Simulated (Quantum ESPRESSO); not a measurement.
## Worked example: self-consistent single point of GeTe (R3m, 2 atoms in the cell) in Quantum ESPRESSO

Level of theory: LDA (PZ), PSlibrary ultrasoft (LDA) pseudopotentials (plane waves; Quantum ESPRESSO).

Input as run:

```fortran
&control
    calculation = 'scf',
    prefix = 'GeTe',
    outdir = './tmp/',
    pseudo_dir = './',
    verbosity = 'high',
    tprnfor = .true.,
    tstress = .true.,
/
&system
    ibrav = 5,
    celldm(1) = 8.2035641222,
    celldm(4) = 0.547378632356,
    nat = 2,
    ntyp = 2,
    ecutwfc = 40,
    ecutrho = 240,
    occupations = 'smearing',
    smearing = 'fd',
    degauss = 0.000734986,
/
&electrons
    conv_thr = 1.0d-10,
    mixing_beta = 0.3,
/
ATOMIC_SPECIES
Ge    72.6300  Ge.pz-n-rrkjus_psl.1.0.0.UPF
Te   127.6000  Te.pz-n-rrkjus_psl.1.0.0.UPF
ATOMIC_POSITIONS bohr
Ge    0.0000000000    0.0000000000   20.4052730598
Te    0.0000000000    0.0000000000   10.8743326373
K_POINTS automatic
5 5 5  0 0 0
```

Log, with long lists cut:

```
     file Te.pz-n-rrkjus_psl.1.0.0.UPF: wavefunction(s)  5S renormalized
     G-vector sticks info
     --------------------
     sticks:   dense  smooth     PW     G-vecs:    dense   smooth      PW
     Sum        1081     715    225                22725    12381    2169

     bravais-lattice index     =            5
     lattice parameter (alat)  =       8.2036  a.u.
     unit-cell volume          =     361.6676 (a.u.)^3
     number of atoms/cell      =            2
     number of atomic types    =            2
     number of electrons       =        10.00
     number of Kohn-Sham states=            9
     kinetic-energy cutoff     =      40.0000  Ry
     charge density cutoff     =     240.0000  Ry
     scf convergence threshold =      1.0E-10
     mixing beta               =       0.3000
     number of iterations used =            8  plain     mixing
     Exchange-correlation= LDA
                           (   1   1   0   0   0   0   0)

     crystal axes: (cart. coord. in units of alat)
               a(1) = (   0.475721  -0.274658   0.835615 )
               a(2) = (   0.000000   0.549316   0.835615 )
               a(3) = (  -0.475721  -0.274658   0.835615 )

     reciprocal axes: (cart. coord. in units 2 pi/alat)
               b(1) = (  1.051036 -0.606816  0.398908 )
               b(2) = (  0.000000  1.213632  0.398908 )
               b(3) = ( -1.051036 -0.606816  0.398908 )

     ./Ge.pz-n-rrkjus_psl.1.0.0.UPF
     Pseudo is Ultrasoft + core correction, Zval =  4.0
     Using radial grid of 1207 points,  4 beta functions with:
     Q(r) pseudized with 0 coefficients

     ./Te.pz-n-rrkjus_psl.1.0.0.UPF
     Pseudo is Ultrasoft + core correction, Zval =  6.0
     Using radial grid of 1245 points,  6 beta functions with:
     Q(r) pseudized with 0 coefficients

     atomic species   valence    mass     pseudopotential
     Ge                4.00    72.63000     Ge( 1.00)
     Te                6.00   127.60000     Te( 1.00)

      6 Sym. Ops. (no inversion) found

     point group C_3v (3m)
     there are  3 classes
   Cartesian axes

     site n.     atom                  positions (alat units)
         1        Ge     tau(   1) = (   0.0000000   0.0000000   2.4873668  )
         2        Te     tau(   2) = (   0.0000000   0.0000000   1.3255620  )

   Crystallographic axes

     site n.     atom                  positions (cryst. coord.)
         1        Ge     tau(   1) = (  0.9922300  0.9922300  0.9922300  )
         2        Te     tau(   2) = (  0.5287770  0.5287770  0.5287770  )

     number of k points=    19  Fermi-Dirac smearing, width (Ry)=  0.0007
                       cart. coord. in units 2pi/alat
        k(    1) = (   0.0000000   0.0000000   0.0000000), wk =   0.0160000
        k(    2) = (  -0.2102071  -0.1213632   0.0797816), wk =   0.0960000
        k(    3) = (  -0.4204143  -0.2427263   0.1595631), wk =   0.0960000
   [... 16 lines left out ...]

     Dense  grid:    22725 G-vectors     FFT dimensions: (  45,  45,  45)

     Smooth grid:    12381 G-vectors     FFT dimensions: (  36,  36,  36)

     Initial potential from superposition of free atoms

     starting charge       9.9992, renormalised to      10.0000

     Self-consistent Calculation

     iteration #  1     ecut=    40.00 Ry     beta= 0.30
     Davidson diagonalization with overlap

---- Real-time Memory Report at c_bands before calling an iterative solver
           113 MiB given to the printing process from OS
            28 MiB allocation reported by mallinfo(arena+hblkhd)
------------------
     ethr =  1.00E-02,  avg # of iterations =  5.5

     Threshold (ethr) on eigenvalues was too large:
     Diagonalizing with lowered threshold

     Davidson diagonalization with overlap

---- Real-time Memory Report at c_bands before calling an iterative solver
           133 MiB given to the printing process from OS
            46 MiB allocation reported by mallinfo(arena+hblkhd)
------------------
     ethr =  6.61E-05,  avg # of iterations =  5.7

     total energy              =     -40.52487375 Ry
     estimated scf accuracy    <       0.00683275 Ry

     iteration #  2     ecut=    40.00 Ry     beta= 0.30
     Davidson diagonalization with overlap

---- Real-time Memory Report at c_bands before calling an iterative solver
           137 MiB given to the printing process from OS
            48 MiB allocation reported by mallinfo(arena+hblkhd)
------------------
     ethr =  6.83E-05,  avg # of iterations =  1.1

     total energy              =     -40.52422419 Ry
     estimated scf accuracy    <       0.00294907 Ry

     iteration #  3     ecut=    40.00 Ry     beta= 0.30
     Davidson diagonalization with overlap

---- Real-time Memory Report at c_bands before calling an iterative solver
           137 MiB given to the printing process from OS
            49 MiB allocation reported by mallinfo(arena+hblkhd)
------------------
     ethr =  2.95E-05,  avg # of iterations =  1.2

     total energy              =     -40.52430121 Ry
     estimated scf accuracy    <       0.00010243 Ry

   [... 6 blocks of this kind left out ...]

     iteration # 10     ecut=    40.00 Ry     beta= 0.30
     Davidson diagonalization with overlap

---- Real-time Memory Report at c_bands before calling an iterative solver
           140 MiB given to the printing process from OS
            51 MiB allocation reported by mallinfo(arena+hblkhd)
------------------
     ethr =  1.26E-10,  avg # of iterations =  2.0

     total energy              =     -40.52432326 Ry
     estimated scf accuracy    <          2.7E-09 Ry

     iteration # 11     ecut=    40.00 Ry     beta= 0.30
     Davidson diagonalization with overlap

---- Real-time Memory Report at c_bands before calling an iterative solver
           140 MiB given to the printing process from OS
            51 MiB allocation reported by mallinfo(arena+hblkhd)
------------------
     ethr =  2.75E-11,  avg # of iterations =  2.0

     End of self-consistent calculation

          k = 0.0000 0.0000 0.0000 (  1555 PWs)   bands (ev):

    -7.1883   1.3028   4.3064   4.5051   4.5051   8.6816   9.4721   9.4721
    12.2293

     occupation numbers
     1.0000   1.0000   1.0000   1.0000   1.0000   0.0000   0.0000   0.0000
     0.0000

          k =-0.2102-0.1214 0.0798 (  1543 PWs)   bands (ev):

    -6.7720  -0.1917   4.1671   4.3521   5.1475   8.1185   8.6488   8.6538
    11.6662

     occupation numbers
     1.0000   1.0000   1.0000   1.0000   1.0000   0.0000   0.0000   0.0000
     0.0000

   [... 17 blocks of this kind left out ...]

     the Fermi energy is     6.4683 ev

!    total energy              =     -40.52432326 Ry
     estimated scf accuracy    <          5.0E-11 Ry
     smearing contrib. (-TS)   =      -0.00000000 Ry
     internal energy E=F+TS    =     -40.52432326 Ry

     The total energy is F=E-TS. E is the sum of the following terms:
     one-electron contribution =       6.96873812 Ry
     hartree contribution      =       1.26540818 Ry
     xc contribution           =     -23.22673970 Ry
     ewald contribution        =     -25.53172986 Ry

     convergence has been achieved in  11 iterations

     Forces acting on atoms (cartesian axes, Ry/au):

     atom    1 type  1   force =     0.00000000   -0.00000000    0.00620885
     atom    2 type  2   force =     0.00000000    0.00000000   -0.00620885

     Total force =     0.008781     Total SCF correction =     0.000001

          total   stress  (Ry/bohr**3)                   (kbar)     P=       -8.99
  -0.00003533  -0.00000000   0.00000000           -5.20       -0.00        0.00
   0.00000000  -0.00003533  -0.00000000            0.00       -5.20       -0.00
  -0.00000000  -0.00000000  -0.00011266           -0.00       -0.00      -16.57

   JOB DONE.
```

The run converged in 11 iterations.

The starting cell comes from a database of computed structures (which also holds hypothetical and non-ambient phases and stackings), without a prior relaxation at this level. Its lattice was rescaled by a random factor within 2.5 % of one.
